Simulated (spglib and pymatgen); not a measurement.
```
YAlFe
1.0
    8.59008     0.00000     0.00000
    0.00000     2.69752     4.68547
    0.00000    -2.69752     4.68547
Y Al Fe
4 4 4
Cartesian
  1.59131   0.00000   6.25557
  6.99877   0.00000   6.25557
  2.59017   0.00000   3.15698
  5.99991   0.00000   3.15698
  0.00000   0.00000   1.53177
  4.29504  -1.38210   5.44958
  4.29504   1.38210   5.44958
  4.29504   0.00000   7.83420
  2.03946   0.00000   9.30019
  6.55062   0.00000   9.30019
  0.00000   1.37876   3.95126
  0.00000  -1.37876   3.95126
```

### Question
Compute the reciprocal basis b1, b2, b3 (a_i·b_j = 2π δ_ij).

### Answer
rows in 1/Å:
```
 0.7314   0.0000   0.0000
 0.0000   1.1646   0.6705
 0.0000  -1.1646   0.6705
```

Zone volume 1.142 Å⁻³.

### Question
Reduce the Γ-centred 4×7×7 Monkhorst–Pack mesh by symmetry and time reversal: how many points are left?

### Answer
48 of 196.

Coordinates from mp-1216033 of the Materials Project (computed, not measured). By spglib and pymatgen, symprec 0.01 Å.
